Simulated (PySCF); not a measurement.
Gas-phase reaction: 2 Si₂H₅ + F → SiHF + 3 SiH₃

Method: PySCF energies plus ideal-gas RRHO corrections (1 bar). † marks an energy on the PBE0/def2-TZVP geometry and frequencies; other levels use their own. 6-31G* has spherical d functions here. Open shells (unrestricted): Si₂H₅ (multiplicity 2), F (multiplicity 2, electronic degeneracy 6), SiH₃ (multiplicity 2); the rest are closed-shell singlets. Spin-orbit splitting is ignored; it lowers the true energy and changes the entropy of F. B3LYP is the form with VWN-RPA correlation. Si₂H₅, SiHF: computed as isolated molecules; such fragments, hydroxides, amides, oligomers or adducts are transient or little studied in the gas. The harmonic model lacks anharmonicity and excited electronic states, which grow with temperature; levels with a mode under 35 cm⁻¹ are left out. Internal rotation in Si₂H₅ is treated as a harmonic vibration of one conformer, which makes the entropy rough.

ΔH° and ΔS° at 298 K: B3LYP/6-31G* -103 kJ, 146 J/K; B3LYP/def2-TZVP† -117 kJ, 146 J/K; HF/6-31G* -26 kJ, 150 J/K.

With the heat capacities included, give log10 K (1 bar) at 800, 1200, 1800, 2000, 2500 K from B3LYP/6-31G*, B3LYP/def2-TZVP†, HF/6-31G*.


```tsv
T (K)	B3LYP/6-31G*	B3LYP/def2-TZVP†	HF/6-31G*
800	14.0	14.9	9.2
1200	11.4	11.9	8.3
1800	9.5	9.8	7.5
2000	9.0	9.3	7.3
2500	8.2	8.5	6.9
```
